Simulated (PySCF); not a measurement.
Gas-phase reaction: Si₂H₆ + SiCl₄ → 3 SiH₂Cl + Cl

Method: PySCF energies plus ideal-gas RRHO corrections (1 bar). † marks an energy on the PBE0/def2-TZVP geometry and frequencies; other levels use their own. MP2 and CCSD(T) freeze the core. 6-31G* has spherical d functions here. Open shells (unrestricted): SiH₂Cl (multiplicity 2), Cl (multiplicity 2, electronic degeneracy 6); the rest are closed-shell singlets. Spin-orbit splitting is ignored; it lowers the true energy and changes the entropy of Cl. B3LYP is the form with VWN-RPA correlation. SiH₂Cl: computed as isolated molecules; such fragments, hydroxides, amides, oligomers or adducts are transient or little studied in the gas. MP2 isn't extrapolated to the basis-set limit; its ΔH°(298 K) is 759.7 kJ in def2-SVP and 800.2 kJ in def2-TZVPP. CCSD(T) isn't extrapolated to the basis-set limit; its ΔH°(298 K) is 739.2 kJ in def2-SVP and 772.6 kJ in def2-TZVPP. The harmonic model lacks anharmonicity and excited electronic states, which grow with temperature; levels with a mode under 35 cm⁻¹ are left out. Internal rotation in Si₂H₆ is treated as a harmonic vibration of one conformer, which makes the entropy rough.

ΔH° and ΔS° at 298 K: B3LYP/6-31G* 712 kJ, 350 J/K; CCSD(T)/def2-SVP† 739 kJ, 349 J/K; M06-2X/def2-TZVP† 762 kJ, 349 J/K; MP2/def2-TZVPP† 800 kJ, 349 J/K; PBE/def2-TZVP† 755 kJ, 349 J/K; PBE0/def2-SVP† 762 kJ, 349 J/K.

Q: With the heat capacities included, give log10 K (1 bar) at 500, 800, 1000, 1200, 1400 K from B3LYP/6-31G*, CCSD(T)/def2-SVP†, M06-2X/def2-TZVP†, MP2/def2-TZVPP†, PBE/def2-TZVP†, PBE0/def2-SVP†.

A: 
```csv
T (K),B3LYP/6-31G*,CCSD(T)/def2-SVP†,M06-2X/def2-TZVP†,MP2/def2-TZVPP†,PBE/def2-TZVP†,PBE0/def2-SVP†
500,-56.2,-59.1,-61.4,-65.4,-60.7,-61.5
800,-28.5,-30.3,-31.8,-34.3,-31.3,-31.8
1000,-19.3,-20.7,-21.9,-23.9,-21.6,-21.9
1200,-13.2,-14.4,-15.4,-17.1,-15.1,-15.4
1400,-8.8,-9.9,-10.8,-12.2,-10.5,-10.8
```
